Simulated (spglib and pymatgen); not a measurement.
# Tl₂NiP₄H₈O₁₆: one structure

This cell was written in a non-standard basis with a shifted origin.

```
Tl2NiP4H8O16
1.0
    7.49794     7.44166     0.00000
   -4.81602     0.91164     7.33253
    2.24721     0.91164     7.33253
H Ni O P Tl
8 1 16 4 2
Direct
  0.71013   0.21676   0.47687
  0.94283   0.64966   0.67427
  0.01143   0.18206   0.05447
  0.24413   0.61496   0.25187
  0.29233   0.35166   0.26827
  0.66193   0.48006   0.46047
  0.79813   0.62796   0.45787
  0.15613   0.20376   0.27087
  0.47713   0.41586   0.86437
  0.64603   0.34906   0.35407
  0.19383   0.69486   0.16057
  0.76043   0.13686   0.56817
  0.68813   0.57766   0.48797
  0.96753   0.13816   0.29297
  0.21203   0.06966   0.85617
  0.58803   0.34016   0.05777
  0.90523   0.60346   0.85307
  0.98673   0.69356   0.43577
  0.04903   0.22826   0.87567
  0.26613   0.25406   0.24077
  0.62593   0.81126   0.60367
  0.32833   0.02046   0.12507
  0.30823   0.48266   0.37467
  0.74223   0.76206   0.87257
  0.36623   0.49156   0.67097
  0.24153   0.33446   0.68167
  0.17863   0.86346   0.16567
  0.71273   0.49726   0.04707
  0.77563   0.96826   0.56307
  0.26513   0.80706   0.67867
  0.68913   0.02466   0.05007
```

Question: Reduce this cell to its standard setting and name the space group.

Answer: Triclinic, point group -1, Pearson symbol aP31; the primitive cell holds 31 atoms. Sites, in one of the equivalent choices of origin:

Space group P-1 (No. 2); a = 7.0632 Å, b = 7.4544 Å, c = 7.7232 Å, α = 82.25°, β = 73.08°, γ = 86.66°

| atom | site | symmetry | x | y | z |
|---|---|---|---|---|---|
| Tl | 2i | 1 | 0.8968 | 0.2880 | 0.2055 |
| Ni | 1e | -1 | 0.5000 | 0.5000 | 0.0000 |
| H | 2i | 1 | 0.0679 | 0.2670 | 0.5866 |
| H | 2i | 1 | 0.2681 | 0.0343 | 0.9563 |
| H | 2i | 1 | 0.3794 | 0.3152 | 0.3397 |
| H | 2i | 1 | 0.3911 | 0.1790 | 0.1944 |
| P | 2i | 1 | 0.2461 | 0.7985 | 0.2511 |
| P | 2i | 1 | 0.3458 | 0.2644 | 0.7359 |
| O | 2i | 1 | 0.2681 | 0.9904 | 0.1509 |
| O | 2i | 1 | 0.0623 | 0.7833 | 0.4248 |
| O | 2i | 1 | 0.2534 | 0.6488 | 0.1347 |
| O | 2i | 1 | 0.5811 | 0.2349 | 0.6456 |
| O | 2i | 1 | 0.2643 | 0.3311 | 0.5771 |
| O | 2i | 1 | 0.2595 | 0.0719 | 0.8237 |
| O | 2i | 1 | 0.6866 | 0.6109 | 0.1177 |
| O | 2i | 1 | 0.4508 | 0.2890 | 0.2146 |

Coordinates from mp-1203479 of the Materials Project (computed, not measured). Analysis: spglib and pymatgen, 0.01 Å.
